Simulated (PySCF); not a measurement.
Gas-phase reaction: 2 SnH3Cl + 4 HCl ⇌ 2 SnCl3 + 5 H2

Computed with PySCF and rigid-rotor harmonic-oscillator thermochemistry at 1 bar. † marks an energy on the PBE0/def2-TZVP geometry and frequencies; other levels use their own. Open shells (unrestricted): SnCl3 (multiplicity 2); the rest are closed-shell singlets. Sn: scalar-relativistic def2 core potential, no spin-orbit coupling. SnH3Cl, SnCl3: computed as isolated molecules; such fragments, hydroxides, amides, oligomers or adducts are transient or little studied in the gas. The harmonic model lacks anharmonicity and excited electronic states, which grow with temperature; levels with a mode under 35 cm⁻¹ are left out. Soft modes under 120 cm⁻¹ make the harmonic entropy rough for SnCl3.

ΔH° and ΔS° at 298 K: HF/def2-TZVP† -132 kJ, 56 J/K; PBE/def2-SVP -170 kJ, 63 J/K; PBE0/def2-TZVP -136 kJ, 56 J/K; r2SCAN/def2-TZVP† -190 kJ, 56 J/K; ωB97X-V/def2-TZVP† -117 kJ, 56 J/K.

Task: With the heat capacities included, give log10 K (1 bar) at 500, 1000, 1200, 1400, 1800 K from HF/def2-TZVP†, PBE/def2-SVP, PBE0/def2-TZVP, r2SCAN/def2-TZVP†, ωB97X-V/def2-TZVP†.

Result: 
```
T (K)  HF/def2-TZVP†  PBE/def2-SVP  PBE0/def2-TZVP  r2SCAN/def2-TZVP†  ωB97X-V/def2-TZVP†
-----  -------------  ------------  --------------  -----------------  ------------------
500             17.0          21.4            17.4               23.1                15.4
1000            10.9          13.2            11.1               13.9                10.1
1200             9.9          11.9            10.1               12.5                 9.3
1400             9.2          11.0             9.4               11.4                 8.6
1800             8.2           9.7             8.4                9.9                 7.8
```
